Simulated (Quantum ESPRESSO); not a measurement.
## Converging the k-point mesh: CaO (I4mm, 2 atoms in the cell)

```
CELL_PARAMETERS angstrom
      0.00000     2.41222     2.41222
      2.41222     0.00000     2.41222
      2.41222     2.41222     0.00000
ATOMIC_POSITIONS crystal
  Ca 0.01036 0.01036 0.98964
  O  0.50000 0.50000 0.50000
```

Method of the run: PBE, SSSP 1.1.2 efficiency (PBE) pseudopotentials (plane waves; Quantum ESPRESSO).

Base settings: ecutwfc = 55 Ry; ecutrho = 440 Ry; occupations = smearing; smearing = fd; degauss = 0.00147 Ry; potentials = {Ca: Ca_pbe_v1.uspp.F.UPF, O: O.pbe-n-kjpaw_psl.0.1.UPF}; K_POINTS = automatic 7 7 7 0 0 0; conv_thr = 1e-08 Ry; mixing_beta = 0.7.

The second cell is the first with its lattice scaled by 0.98.

Only quantities that move along the ladder and can be compared are tabulated.

The count of work is k-points × plane waves × bands × iterations; it is no time. 

The starting cell has typed, rounded lattice constants, without a prior relaxation at this level. Its lattice was rescaled by up to half a per cent. One atom was moved a little off its site on purpose.

| K_POINTS | free energy less the last step's (meV/atom) | energy of the compressed cell less the first (meV/atom) | pressure (GPa) | largest difference of a force vector from the last step's (eV/Å) | gap on the mesh (eV) | count of work / last |
|---|---|---|---|---|---|---|
| automatic 2 2 2 0 0 0 | 153.70 | 28.85 | 1.82 | 0.203 | 3.405 | 0.0037 |
| automatic 3 3 3 0 0 0 | 14.45 | 22.03 | 0.61 | 0.024 | 4.118 | 0.0056 |
| automatic 4 4 4 0 0 0 | 1.96 | 21.06 | 0.43 | 0.004 | 3.658 | 0.012 |
| automatic 5 5 5 0 0 0 | 0.34 | 20.83 | 0.40 | 0.001 | 3.842 | 0.015 |
| automatic 6 6 6 0 0 0 | 0.06 | 20.84 | 0.39 | 0.000 | 3.663 | 0.025 |
| automatic 7 7 7 0 0 0 | 0.02 | 20.83 | 0.40 | 0.000 | 3.756 | 0.034 |
| automatic 8 8 8 0 0 0 | 0.02 | 20.82 | 0.39 | 0.000 | 3.664 | 0.050 |
| automatic 9 9 9 0 0 0 | 0.00 | 20.84 | 0.39 | 0.000 | 3.720 | 0.063 |
| automatic 10 10 10 0 0 0 | -0.01 | 20.84 | 0.39 | 0.000 | 3.664 | 0.086 |
| automatic 11 11 11 0 0 0 | 0.00 | 20.84 | 0.39 | 0.000 | 3.701 | 0.11 |
| automatic 12 12 12 0 0 0 | 0.00 | 20.83 | 0.40 | 0.000 | 3.664 | 0.14 |
| automatic 14 14 14 0 0 0 | 0.00 | 20.83 | 0.40 | 0.000 | 3.664 | 0.21 |
| automatic 15 15 15 0 0 0 | 0.00 | 20.83 | 0.39 | 0.000 | 3.684 | 0.24 |
| automatic 17 17 17 0 0 0 | 0.00 | 20.83 | 0.40 | 0.000 | 3.680 | 0.34 |
| automatic 19 19 19 0 0 0 | 0.00 | 20.84 | 0.39 | 0.000 | 3.677 | 0.46 |
| automatic 21 21 21 0 0 0 | 0.00 | 20.83 | 0.42 | 0.000 | 3.675 | 0.55 |
| automatic 23 23 23 0 0 0 | 0.00 | 20.83 | 0.42 | 0.000 | 3.673 | 0.70 |
| automatic 25 25 25 0 0 0 | 0.00 | 20.84 | 0.39 | 0.000 | 3.671 | 1.0 |

Coarsest K_POINTS that holds the pressure within 0.1 GPa of the last step, with all finer ones: automatic 4 4 4 0 0 0, at 0.012 of the last step's count of work; the step before is off by 0.22 GPa.

Coarsest K_POINTS that holds the forces within 0.02 eV/Å of the last step, with all finer ones: automatic 4 4 4 0 0 0, at 0.012 of the last step's count of work; the step before is off by 0.024 eV/Å.

The energy difference between the two cells stays within 1 meV/atom of the last step's from automatic 4 4 4 0 0 0 on, the total only from automatic 5 5 5 0 0 0 on: much of the error is common to both cells and cancels.

The gap on the mesh jumps up and down from mesh to mesh; it is no smooth measure of convergence.
